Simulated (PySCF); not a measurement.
Gas-phase reaction: 2 F + 3 InBr ⇌ InBr₃ + 2 InF

Energies from PySCF (xtb for GFN2), thermal terms from the rigid-rotor harmonic-oscillator model, ideal gas at 1 bar. † marks an energy on the PBE0/def2-TZVP geometry and frequencies; other levels use their own. Open shells (unrestricted): F (multiplicity 2, electronic degeneracy 6); the rest are closed-shell singlets. GFN2 has no spin-polarisation term. Spin-orbit splitting is ignored; it lowers the true energy and changes the entropy of F. In: scalar-relativistic def2 core potential, no spin-orbit coupling. Br: all electrons, no relativistic terms. The harmonic model lacks anharmonicity and excited electronic states, which grow with temperature; levels with a mode under 35 cm⁻¹ are left out. Soft modes under 120 cm⁻¹ make the harmonic entropy rough for InBr₃.

ΔH° and ΔS° at 298 K: GFN2-xTB -758 kJ, -238 J/K; HF/def2-TZVP† -450 kJ, -253 J/K; M06-2X/def2-TZVP† -737 kJ, -253 J/K.

Question: With the heat capacities included, give log10 K (1 bar) at 500, 600, 800, 1600, 1800 K from GFN2-xTB, HF/def2-TZVP†, M06-2X/def2-TZVP†.

Answer: 
```csv
T (K),GFN2-xTB,HF/def2-TZVP†,M06-2X/def2-TZVP†
500,66.7,33.8,63.8
600,53.5,25.9,51.0
800,37.1,16.2,34.9
1600,12.4,1.5,10.9
1800,9.7,-0.1,8.2
```
